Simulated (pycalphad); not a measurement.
An equivalent pycalphad script:

```python
from pycalphad import Database, equilibrium, calculate, variables as v
import numpy as np
db = Database('COST507.tdb')
comps = ['AL', 'LI', 'VA']
phases = ['AL2LI3', 'AL4LI9', 'ALLI', 'BCC_A2', 'FCC_A1', 'LIQUID']
eq = equilibrium(db, comps, phases, {v.X('LI'): 0.184, v.T: np.arange(1100, 349, -25), v.P: 101325, v.N: 1}, output=['HM', 'SM'])
```

Computed with pycalphad from the COST 507 light-alloy database (1999), at 1 atm. The database dates from 1999; later assessments differ in places, in temperatures and in the compounds included. Amounts are mole fractions of atoms. Kinetics are ignored, which matters at the lower temperatures.

Results at three of the temperatures:

```
T = 1000.00 K, P = 101325 Pa, N = 1 mol of atoms
G = -49748 J/mol, H = 25190 J/mol, S = 74.94 J/(mol K)  (SER reference)
chemical potentials (J/mol): Al -44213, Li -74298
phase             fraction      x(Al)      x(Li)
LIQUID              1.0000     0.8160     0.1840
```

```
T = 950.00 K, P = 101325 Pa, N = 1 mol of atoms
G = -46041 J/mol, H = 23629 J/mol, S = 73.34 J/(mol K)  (SER reference)
chemical potentials (J/mol): Al -40461, Li -70786
phase             fraction      x(Al)      x(Li)
LIQUID              1.0000     0.8160     0.1840
```

```
T = 425.00 K, P = 101325 Pa, N = 1 mol of atoms
G = -19108 J/mol, H = -4167 J/mol, S = 35.16 J/(mol K)  (SER reference)
chemical potentials (J/mol): Al -12671, Li -47654
phase             fraction      x(Al)      x(Li)
FCC_A1              0.6297     0.9862     0.0138
ALLI                0.3703     0.5266     0.4734
```

Changes of the phase set, refined by bisection:

```csv
T (°C),phases above,phases below
630.1,liquid,fcc + liquid
595.6,fcc + liquid,ALLI + fcc
```

Database names, with the compositions (at.%) that they take in these runs: ALLI: Al 52-54 Li 46-48. FCC_A1 is fcc.
